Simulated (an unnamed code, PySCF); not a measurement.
A series of B-F bond dissociation energy values:

A. FB(Br)Br → Br[B]Br + F atom
B. O=BF → [B]=O + F atom
C. NB(N)F -> N[B]N + F atom
D. FB(F)Cl [chloro(difluoro)borane] → F[B]Cl + F atom
E. COB(F)F → CO[B]F + F atom

Quantity: bond dissociation energy (enthalpy at 298 K, with B3LYP-D3(BJ) rigid-rotor harmonic-oscillator terms), kJ/mol. Each molecule is optimised on its own at B3LYP-D3(BJ)/def2-TZVP (unnamed code), one conformer each, not searched for the lowest. Frequencies are from the unnamed code or PySCF. Valence correlation only, unless marked. UHF or UKS for open shells. No spin-orbit coupling. Frozen are the shells of the preceding noble gas and the d and f shells that filled before the atom's block. Non-relativistic. CBS(X,Y): correlation extrapolated as X^-3; Hartree-Fock from the larger set.

|  | RI-MP2/cc-pV(T+d)Z (unnamed code) | CCSD/cc-pV(Q+d)Z (unnamed code) | CCSD(T)/cc-pV(Q+d)Z (unnamed code) | CCSD(T)/CBS(cc-pV(T+d)Z,cc-pV(Q+d)Z) (unnamed code) |
|---|---|---|---|---|
| A | 706.5 | 669.9 | 680.7 | 686.4 |
| B | 690.8 | 657.1 | 666.5 | 672.6 |
| C | 722.3 | 692.2 | 702.4 | 708.6 |
| D | 727.3 | 694.7 | 704.8 | 710.3 |
| E | 733.6 | 704.0 | 713.2 | 718.6 |
